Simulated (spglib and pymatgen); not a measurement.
## Rb$_{2}$GdAgCl$_{6}$ in Fm-3m

```cif
data_Ag4Cl24Gd4Rb8
_chemical_formula_sum 'Rb8 Gd4 Ag4 Cl24'
_space_group_name_H-M_alt 'Fm-3m'
_space_group_IT_number 225
_space_group_name_Hall '-F 4 2 3'
_cell_length_a 10.82068
_cell_length_b 10.82068
_cell_length_c 10.82068
_cell_angle_alpha 90.000
_cell_angle_beta 90.000
_cell_angle_gamma 90.000
loop_
_atom_site_label
_atom_site_type_symbol
_atom_site_symmetry_multiplicity
_atom_site_Wyckoff_symbol
_atom_site_fract_x
_atom_site_fract_y
_atom_site_fract_z
_atom_site_occupancy
Rb1 Rb 8 c 0.25000 0.25000 0.25000 1
Gd1 Gd 4 a 0.00000 0.00000 0.00000 1
Ag1 Ag 4 b 0.50000 0.50000 0.50000 1
Cl1 Cl 24 e 0.00000 0.00000 0.24626 1
```

Decompose the zone-centre vibrations into irreducible representations and say which are IR or Raman active.

Point group m-3m, 10 atoms in the primitive cell, 30 modes. Γ = A1g + Eg + T1g + 2T2g + 5T1u + T2u. Acoustic: T1u. IR active: 4T1u. Raman active: A1g + Eg + 2T2g. Silent: T1g + T2u. (Labels as in phonopy's character tables, standard setting.)

Structure: Materials Project mp-1111486, relaxed with DFT. Analysis: spglib and pymatgen, 0.01 Å.
